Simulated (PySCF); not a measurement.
Gas-phase reaction: 3 GaCl + 5 C₃H₆ (propylene) = 3 Ga(CH₃)₂Cl + 3 C₃H₄ (cyclic)

Method: PySCF energies plus ideal-gas RRHO corrections (1 bar). † marks an energy on the PBE0/def2-TZVP geometry and frequencies; other levels use their own. MP2 freezes the core. 6-31G* has spherical d functions here. All species are closed-shell singlets. B3LYP is the form with VWN-RPA correlation. Ga: all electrons, no relativistic terms. Methyl groups turn as free rotors in Ga(CH₃)₂Cl. Ga(CH₃)₂Cl: computed as isolated molecules; such fragments, hydroxides, amides, oligomers or adducts are transient or little studied in the gas. MP2 isn't extrapolated to the basis-set limit; its ΔH°(298 K) is 307.3 kJ in def2-SVP and 277.0 kJ in def2-TZVPP. The harmonic model lacks anharmonicity and excited electronic states, which grow with temperature; levels with a mode under 35 cm⁻¹ are left out. Internal rotation in C₃H₆ (propylene) is treated as a harmonic vibration of one conformer, which makes the entropy rough.

```csv
level,"ΔE electronic, kJ","ΔH°(298 K), kJ","ΔS°(298 K), J/K","ΔG°(1000 K), kJ"
B3LYP/6-31G*,555,517,-250,754
HF/6-31G*,554,511,-257,756
HF/def2-TZVP†,551,512,-250,749
M06-2X/def2-TZVP†,363,325,-250,561
MP2/def2-SVP†,346,307,-250,544
PBE0/def2-QZVP†,406,368,-250,604
r2SCAN/def2-TZVP†,386,348,-250,584
LDA/def2-TZVP†,345,307,-250,543
ωB97M-V/def2-TZVP†,430,391,-250,628
ωB97X-V/def2-TZVP†,377,339,-250,575
```
ΔH° is lowest at LDA/def2-TZVP† and highest at B3LYP/6-31G*. No reference value is set beside these.
